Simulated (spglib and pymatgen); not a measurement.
This cell was written in a non-standard basis with a shifted origin.

```
CELL_PARAMETERS angstrom
      7.77278     0.00000     6.76780
      4.34030     4.89055     0.00000
     -4.34030     4.89055     0.00000
ATOMIC_POSITIONS crystal
  P  0.39984 0.35713 0.64798
  P  0.24218 0.11649 0.88862
  Rb 0.82101 0.99313 0.52462
  S  0.32101 0.36745 0.89894
  S  0.48517 0.74624 0.23283
  S  0.11024 0.13719 0.52144
  S  0.59090 0.42533 0.81862
  S  0.15685 0.70134 0.27773
  S  0.05112 0.28713 0.95682
  S  0.53178 0.98995 0.66868
  V  0.32101 0.88239 0.41388
```

Problem. What is the symmetry of this crystal? Give space group, standard cell and sites.

Solution. Monoclinic, point group 2, Pearson symbol mS22; the primitive cell holds 11 atoms. Sites, in one of the equivalent choices of origin:

Space group C2 (No. 5); a = 8.6806 Å, b = 9.7811 Å, c = 6.8284 Å, α = γ = 90.00°, β = 97.64°

| atom | site | symmetry | x | y | z |
|---|---|---|---|---|---|
| Rb | 2b | 2 | 0.5000 | 0.6091 | 0.5000 |
| V | 2a | 2 | 0.0000 | 0.4984 | 0.0000 |
| P | 4c | 1 | 0.1991 | 0.8528 | 0.0788 |
| S | 2a | 2 | 0.0000 | 0.9835 | 0.0000 |
| S | 4c | 1 | 0.6371 | 0.1796 | 0.2108 |
| S | 4c | 1 | 0.1610 | 0.4722 | 0.7301 |
| S | 4c | 1 | 0.1866 | 0.3398 | 0.1642 |

Coordinates from mp-9102 of the Materials Project (computed, not measured). Analysis: spglib and pymatgen, 0.01 Å.
